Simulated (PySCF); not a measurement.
Gas-phase reaction: 2 SiF4 + 6 Cl ⇌ 2 SiCl3F + 3 F2

Energies from PySCF, thermal terms from the rigid-rotor harmonic-oscillator model, ideal gas at 1 bar. † marks an energy on the PBE0/def2-TZVP geometry and frequencies. MP2 and CCSD(T) freeze the core. Open shells (unrestricted): Cl (multiplicity 2); the rest are closed-shell singlets. Spin-orbit splitting is ignored; it lowers the true energy and changes the entropy of Cl. MP2 isn't extrapolated to the basis-set limit. CCSD(T) isn't extrapolated to the basis-set limit.

r2SCAN/def2-TZVP† gives ΔH°(298 K) = 622 kJ.

Question: What do HF/def2-TZVP†, MP2/def2-TZVPP†, CCSD(T)/def2-TZVPP† give?

Answer: HF/def2-TZVP†: 1339 kJ; MP2/def2-TZVPP†: 727 kJ; CCSD(T)/def2-TZVPP†: 740 kJ. For scale, ΔH°(298 K) is 622 kJ at this level, 626 kJ at ωB97M-V/def2-TZVP†, and runs from 330 to 1339 kJ over the 20 levels computed.
